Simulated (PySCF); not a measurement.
SnHF2Br, SMILES [F][SnH]([F])[Br].

Geometry optimised at B3LYP-D3(BJ)/def2-SVP. The structure was generated by enumeration; whether it is a known compound was not checked. The def2 effective core potentials stand for the cores of Sn; spin–orbit coupling is left out.

All values below come from TDDFT-PBE/def2-SVPD in PySCF 2.14.0.

Vertical excitations. Gas-phase values at a fixed geometry. State labels are in the subgroup Cs.

| state | symmetry | energy (eV) | λ (nm) | f | main pairs |
|---|---|---|---|---|---|
| S1 | A" | 4.51 | 275 | 0.007 | HOMO−1→LUMO 100 % |
| S2 | A' | 4.52 | 275 | 0.011 | HOMO→LUMO 99 % |
| S3 | A' | 5.82 | 213 | 0.080 | HOMO−2→LUMO 83 % |
| S4 | A" | 5.84 | 212 | 0.007 | HOMO−3→LUMO 87 % |
| S5 | A" | 5.92 | 209 | 0.002 | HOMO−4→LUMO 88 % |
| S6 | A' | 6.01 | 206 | 0.023 | HOMO−5→LUMO 91 % |
| S7 | A" | 6.28 | 198 | 0.001 | HOMO→LUMO+1 99 % |
| S8 | A' | 6.42 | 193 | 0.007 | HOMO−1→LUMO+1 65 %, HOMO→LUMO+2 28 % |
| S9 | A" | 6.56 | 189 | 0.004 | HOMO−1→LUMO+2 100 % |
| S10 | A' | 6.65 | 186 | 0.027 | HOMO→LUMO+2 59 %, HOMO−6→LUMO 27 %, HOMO−1→LUMO+1 11 % |
| T1 | A' | 4.11 | 302 | 0 | HOMO→LUMO 99 % |
| T2 | A" | 4.15 | 299 | 0 | HOMO−1→LUMO 100 % |
| T3 | A' | 4.94 | 251 | 0 | HOMO−2→LUMO 97 % |
| T4 | A" | 5.55 | 223 | 0 | HOMO−3→LUMO 99 % |
Triplets are in the Tamm–Dancoff approximation, which puts them higher than full response would, so one can lie above its singlet here.
